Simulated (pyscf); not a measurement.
9 group-13 steps of one kind (four-centre exchange, closed-shell): barrier in kJ/mol, from the separated reactants or the lowest minimum found. Structures and frequencies: ωB97X-D3(BJ)/def2-SVP in PySCF. Functionals in def2-TZVP; the last column is ωB97M-D3(BJ)/def2-TZVP. Rows were drawn at random from the steps of this kind and element class whose saddle was verified and whose references are stable.

```csv
step,PBE,PBE0-D3(BJ),r²SCAN,ωB97M-D3(BJ)
AsH₃ + GaH [singlet] → Ga–AsH₂ [singlet] + H₂,[?],17.1,14.3,47.8
H₂B–NH–GeH₃ + HF -> F–GeH₃ + H₂B–NH₂,[?],79.8,72.4,86.2
H₃Si–AsH₂ + GaH₃ → H₃Si–AsH–GaH₂ + H₂,40.6,42.9,40.2,75.0
H₃C–Cl + Cl–BH–Cl -> Cl–B(Cl)–Cl + CH₄,198.0,214.6,206.0,231.3
HGa=AsH + SiH₄ → H₃Si–Ga=AsH + H₂,128.0,139.0,134.4,175.2
HN=B–SiH₃ + H₂ -> HB=NH + SiH₄,251.7,270.4,268.3,292.6
H₂As–InH₂ + AsH₃ -> H₂As–InH–AsH₂ + H₂,72.7,75.3,75.0,104.6
H₃C–Cl + H₂B–Cl → Cl–BH–Cl + CH₄,174.8,193.4,184.6,209.4
H₂O + F–B(F)–SiH₃ → HO–B(F)–F + SiH₄,61.4,71.0,63.5,89.0
```

### Question
What belongs in the gaps?

### Answer

- AsH₃ + GaH [singlet] → Ga–AsH₂ [singlet] + H₂, PBE: 5.8
- H₂B–NH–GeH₃ + HF -> F–GeH₃ + H₂B–NH₂, PBE: 70.4

Differences from the last column (kJ/mol): PBE: mean -34.2, median -34.3, mean size 34.2, lower in 9 of 9; PBE0-D3(BJ): mean -23.1, median -22.2, mean size 23.1, lower in 9 of 9; r²SCAN: mean -28.0, median -25.5, mean size 28.0, lower in 9 of 9. PBE is closest for row 2 (15.7 kJ/mol apart) and farthest for row 5 (47.2 kJ/mol). PBE, r²SCAN and M06-2X carry no added dispersion term. The last column is a level with limits of its own. Each barrier is that of the saddle found. Elements up to Kr have no core potential and no relativistic terms here. Elements past Kr carry the def2 core potentials, without spin-orbit coupling.
